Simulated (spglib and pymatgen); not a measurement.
Space group P3m1 (No. 156); a = b = 4.505 Å, c = 7.317 Å, α = β = 90.00°, γ = 120.00°

```json
[
 {"atom": "Ho", "site": "1a", "symmetry": "3m.", "x": "0.0000", "y": "0.0000", "z": "0.9867"},
 {"atom": "Ag", "site": "1b", "symmetry": "3m.", "x": "0.3333", "y": "0.6667", "z": "0.3851"},
 {"atom": "Te", "site": "1b", "symmetry": "3m.", "x": "0.3333", "y": "0.6667", "z": "0.7669"},
 {"atom": "Te", "site": "1c", "symmetry": "3m.", "x": "0.6667", "y": "0.3333", "z": "0.2314"}
]
```

Problem. What layers does a cut along (012) meet, and what is the surface unit cell?

Solution. Surface mesh 4.505 Å × 10.697 Å, angle 90.0°, area 48.20 Å². The stacking repeats (up to a lateral shift) every 2.669 Å. Layers (atoms within 0.1 Å grouped), per mesh:

| layer | height (Å) | atoms | gap to next (Å) |
|---|---|---|---|
| 1 | 0.00 | Te | 0.47 |
| 2 | 0.47 | Ho | 0.61 |
| 3 | 1.08 | Te | 0.63 |
| 4 | 1.71 | Ag | 0.96 |

Structure: Materials Project mp-1223840, relaxed with DFT. Analysis: spglib and pymatgen, 0.01 Å.
